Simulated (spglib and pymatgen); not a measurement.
SrPr3(FeO3)4: one structure

```
SrPr3(FeO3)4
1.0
    5.55027     0.00000     0.00000
    0.00000     7.85617     0.00000
   -0.01733     0.00000     5.61139
Sr Pr Fe O
1 3 4 12
Cartesian
  2.73427   3.92808   2.63062
  0.05669   3.92808   5.36954
  2.80899   0.00000   3.05653
  5.50627   0.00000   0.23007
  2.77453   1.97426   0.01571
  2.77453   5.88191   0.01571
 -0.00199   5.88349   2.80121
 -0.00199   1.97268   2.80121
  1.13258   2.24372   1.15314
  1.13258   5.61245   1.15314
  1.53773   5.63994   4.03571
  1.53773   2.21623   4.03571
  4.33284   6.24408   4.39877
  4.33284   1.61209   4.39877
  3.96682   1.59402   1.60317
  3.96682   6.26215   1.60317
  3.22956   3.92808   0.04601
  5.21601   3.92808   2.92073
  2.33569   0.00000   5.52834
  0.42291   0.00000   2.70469
```

Q: Give the reciprocal lattice vectors (with 2π) and the volume of the Brillouin zone.

A: rows in 1/Å:
```
1.1321  0.0000  0.0035
0.0000  0.7998  0.0000
0.0000  0.0000  1.1197
```

Zone volume 1.014 Å⁻³.

Q: How many irreducible k-points remain of a Γ-centred 4×3×4 mesh, with time reversal?

A: 20 of 48.

Coordinates from mp-1218104 of the Materials Project (computed, not measured). Worked out with spglib and pymatgen to 0.01 Å.
